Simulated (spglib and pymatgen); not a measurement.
Sr2NiO3F: a form to analyse

The cell below is in an arbitrary setting: basis, origin, orientation and order of atoms are not standard.

```
CELL_PARAMETERS angstrom
      2.08939    -0.99671    -6.72469
     -7.63314     4.15191     9.86982
      3.10234     1.25605     1.87091
ATOMIC_POSITIONS crystal
  F  0.50171 0.46407 0.06294
  Ni 0.50171 0.65585 0.06294
  O  0.50171 0.13423 0.56294
  O  0.50171 0.80912 0.06294
  O  0.50171 0.63423 0.56294
  Sr 0.50171 0.00066 0.06294
  Sr 0.50171 0.27533 0.06294
```

**Question.** Reduce this cell to its standard setting and name the space group.

**Answer.** Tetragonal, point group 4mm, Pearson symbol tI14; the primitive cell holds 7 atoms. Sites, in one of the equivalent choices of origin:

Space group I4mm (No. 107); a = b = 3.834 Å, c = 13.150 Å, α = β = γ = 90.00°

```tsv
atom	site	symmetry	x	y	z
Sr	2a	4mm	0.0000	0.0000	0.6359
Sr	2a	4mm	0.0000	0.0000	0.3612
Ni	2a	4mm	0.0000	0.0000	0.9807
O	4b	2mm.	0.0000	0.5000	0.0023
O	2a	4mm	0.0000	0.0000	0.8275
F	2a	4mm	0.0000	0.0000	0.1725
```

Coordinates from mp-1218709 of the Materials Project (computed, not measured). By spglib and pymatgen, symprec 0.01 Å.
